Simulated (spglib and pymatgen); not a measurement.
Space group I4/mcm (No. 140); a = b = 5.4284 Å, c = 10.5845 Å, α = β = γ = 90.00°

```tsv
atom	site	symmetry	x	y	z
Ca	4a	422	0.0000	0.0000	0.2500
Cr	4d	m.mm	0.0000	0.5000	0.0000
F	16l	..m	0.1840	0.3160	0.1302
```

### Question
Generate every atomic position in the conventional cell.

### Answer
24 atoms, in fractional coordinates:

```csv
atom,x,y,z
Ca,0.0000,0.0000,0.2500
Ca,0.0000,0.0000,0.7500
Ca,0.5000,0.5000,0.2500
Ca,0.5000,0.5000,0.7500
Cr,0.0000,0.5000,0.0000
Cr,0.0000,0.5000,0.5000
Cr,0.5000,0.0000,0.0000
Cr,0.5000,0.0000,0.5000
F,0.1840,0.3160,0.1302
F,0.1840,0.3160,0.8698
F,0.1840,0.6840,0.3698
F,0.1840,0.6840,0.6302
F,0.3160,0.1840,0.3698
F,0.3160,0.1840,0.6302
F,0.3160,0.8160,0.1302
F,0.3160,0.8160,0.8698
F,0.6840,0.1840,0.1302
F,0.6840,0.1840,0.8698
F,0.6840,0.8160,0.3698
F,0.6840,0.8160,0.6302
F,0.8160,0.3160,0.3698
F,0.8160,0.3160,0.6302
F,0.8160,0.6840,0.1302
F,0.8160,0.6840,0.8698
```

The structure is the DFT-relaxed one (GGA, GGA+U or r2SCAN) of Materials Project entry mp-1388114. (spglib and pymatgen; tolerance 0.01 Å.)
